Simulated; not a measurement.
Subject: the energy of configuration A over configuration B. The value is E(A) − E(B).

Cell A: a slab of composition W2Se4 built on WSe2 (P6₃/mmc) (0001), with 3 atoms on that crystal's sites, 6 atoms, hexagonal cell of 3.28 Å (9.3 Å²), symmetry Aem2 within 0.02 Å, 9.9 Å thick under 15 Å of vacuum, in-plane vectors held at the crystal's; planes from bottom to top: (Se | W | Se) × 2, in two parts with no bond between them, 3.2 Å apart at the widest; spin state with PBE: run without spin, k-point mesh 10×10×1.
```xyz
6
Lattice="3.2791 0.0000 0.0000 -1.6395 2.8398 0.0000 0.0000 0.0000 25.3747" Properties=species:S:1:pos:R:3 pbc="T T T"
W      0.0000     0.0000     9.4239
Se     1.6400     0.9463    11.1086
Se     1.6390     0.9469     7.7373
W      0.8198     1.4199    15.9508
Se    -0.8203     2.3667    17.6374
Se    -0.8193     2.3662    14.2661
```

Cell B: a slab of composition W2Se4 built on WSe2 (P6₃/mmc) (0001), with 5 atoms on that crystal's sites, 6 atoms, hexagonal cell of 3.28 Å (9.3 Å²), symmetry P3m1 within 0.02 Å, 9.8 Å thick under 15 Å of vacuum, in-plane vectors held at the crystal's; planes from bottom to top: (Se | W | Se) × 2, in two parts with no bond between them, 3.0 Å apart at the widest; spin state with PBE: run without spin, k-point mesh 10×10×1.
```
CELL_PARAMETERS angstrom
      3.27906     0.00000     0.00000
     -1.63953     2.83975     0.00000
      0.00000     0.00000    25.23362
ATOMIC_POSITIONS crystal
  W  0.00000 0.00000 0.37319
  Se 0.66667 0.33333 0.43991
  Se 0.66667 0.33333 0.30634
  W  0.66667 0.33333 0.62684
  Se 0.33333 0.66667 0.69366
  Se 0.33333 0.66667 0.56006
```

All numbers come from an electronic-structure code, plane waves with PAW, its PAW set soft_1, cutoff 420 eV, 500 eV for r2SCAN. The structures are at rest with PBE+D3(BJ), within the held lattices; other levels are single points on them. HSE06 runs on coarser k-point meshes, mended by the PBE difference between the two meshes. Neutral cells; Fermi-Dirac smearing of at most 0.05 eV in the solids, energies taken to zero width. The lattices are those relaxed with PBE+D3(BJ) or held as stated, so at other levels the solids can be strained, which adds to the spread. A dispersion term (D3(BJ), or D4 for r2SCAN) was computed beside these levels and is taken off wherever the name lacks it. No zero-point or thermal terms. No structure search was made; lower ones may exist. Spin-orbit coupling is left out. No Hubbard U is applied. Values are for these cell sizes. Cell A has symmetry Aem2 within 0.02 Å and got no random move, so less symmetric positions, which may lie lower, weren't tried. Cell B has symmetry P3m1 within 0.02 Å and got no random move, so less symmetric positions, which may lie lower, weren't tried.

Estimate the value that PBE+D3(BJ) returns for this input.

0.02 eV for A less B, too close to call.

How does the value move with the functional?


```json
[
 {"Functional": "PBE", "value (eV)": "-0.01", "less PBE+D3(BJ)": "-0.03"},
 {"Functional": "r2SCAN", "value (eV)": "0.00", "less PBE+D3(BJ)": "-0.02"},
 {"Functional": "r2SCAN+D4", "value (eV)": "0.01", "less PBE+D3(BJ)": "-0.01"},
 {"Functional": "HSE06", "value (eV)": "0.00", "less PBE+D3(BJ)": "-0.02"}
]
```

The levels shown span only 0.03 eV, too little to tell them apart.
